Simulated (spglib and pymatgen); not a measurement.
Space group Fm-3c (No. 226); a = b = c = 10.3101 Å, α = β = γ = 90.00°

```tsv
atom	site	symmetry	x	y	z
Ce	8a	432	0.2500	0.2500	0.2500
Be	96i	m..	0.0000	0.1131	0.1755
Be	8b	m-3.	0.0000	0.0000	0.0000
```

Primitive lattice vectors (Å):
```
0.0000  5.1550  5.1550
5.1550  0.0000  5.1550
5.1550  5.1550  0.0000
```

### Question
Give the reciprocal lattice vectors (with 2π) and the volume of the Brillouin zone.

### Answer
rows in 1/Å:
```
-0.6094   0.6094   0.6094
 0.6094  -0.6094   0.6094
 0.6094   0.6094  -0.6094
```

Zone volume 0.9054 Å⁻³.

### Question
How many irreducible k-points remain of a Γ-centred 4×4×4 mesh, with time reversal?

### Answer
8 of 64.

Structure: Materials Project mp-457, relaxed with DFT. Analysis: spglib and pymatgen, 0.01 Å.
